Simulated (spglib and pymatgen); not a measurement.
## BaAs3: one structure

This cell was written in a non-standard basis with a shifted origin.

```
CELL_PARAMETERS angstrom
     -0.18888    -4.33096     9.28344
      5.58467    -2.56921    -4.06347
     -1.77811     5.85902     0.02180
ATOMIC_POSITIONS crystal
  As 0.13426 0.72611 0.93267
  As 0.12198 0.72611 0.33315
  As 0.25259 0.25391 0.84169
  As 0.53145 0.25391 0.47973
  As 0.00365 0.19831 0.42413
  As 0.72479 0.19831 0.78609
  Ba 0.46416 0.72611 0.79464
  Ba 0.79208 0.72611 0.47118
```

**Question.** Find the space group, the conventional cell and the occupied Wyckoff positions.

**Answer.** Monoclinic, point group 2/m, Pearson symbol mS16; the primitive cell holds 8 atoms. Sites, in one of the equivalent choices of origin:

Space group C2/m (No. 12); a = 10.246 Å, b = 7.850 Å, c = 6.123 Å, α = γ = 90.00°, β = 113.32°

```csv
atom,site,symmetry,x,y,z
Ba,4i,m,0.3360,0.5000,0.1617
As,8j,1,0.1394,0.2361,0.3190
As,4i,m,0.0061,0.5000,0.2998
```

The structure is the DFT-relaxed one (GGA, GGA+U or r2SCAN) of Materials Project entry mp-15325. Worked out with spglib and pymatgen to 0.01 Å.
